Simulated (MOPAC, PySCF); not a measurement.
C3H4Si2, SMILES `[SiH2]=C=C=C=[SiH2]`, neutral singlet in the gas phase. 

Cartesian coordinates (Å):
```xyz
9

Si    -2.9374     0.0334    -0.5175
C     -1.2747     0.0153    -0.3709
C      0.0006     0.0006    -0.2586
C      1.2759    -0.0140    -0.1465
Si     2.9385    -0.0307     0.0018
H     -3.6616    -0.8227    -1.4741
H     -3.7990     0.9070     0.2990
H      3.6455    -0.9290     0.9322
H      3.8172     0.8502    -0.7882
```
Charge 0, multiplicity 1.

All levels are single points at this geometry (ωB97X-D3(BJ)/def2-TZVP); Pople sets use spherical d functions. Orbital energies aren't observables, and empty levels follow the basis.

HF/STO-3G in PySCF gives HOMO (eV) = -4.32.

Task: Estimate the HOMO (eV) from each of these levels: ωB97X-D3(BJ)/def2-TZVP in PySCF; B3LYP/3-21G in PySCF; B3LYP/6-311+G** in PySCF; B3LYP/6-31G* in PySCF; BP86/6-31G* in PySCF; PBE/6-31G* in PySCF; PM6 in MOPAC; PM7 in MOPAC.

Result: 
```
level                            HOMO (eV)
-------------------------------  ---------
ωB97X-D3(BJ)/def2-TZVP in PySCF      -8.09
B3LYP/3-21G in PySCF                 -6.00
B3LYP/6-311+G** in PySCF             -6.01
B3LYP/6-31G* in PySCF                -5.86
BP86/6-31G* in PySCF                 -5.38
PBE/6-31G* in PySCF                  -5.29
PM6 in MOPAC                         -7.30
PM7 in MOPAC                         -8.78
```
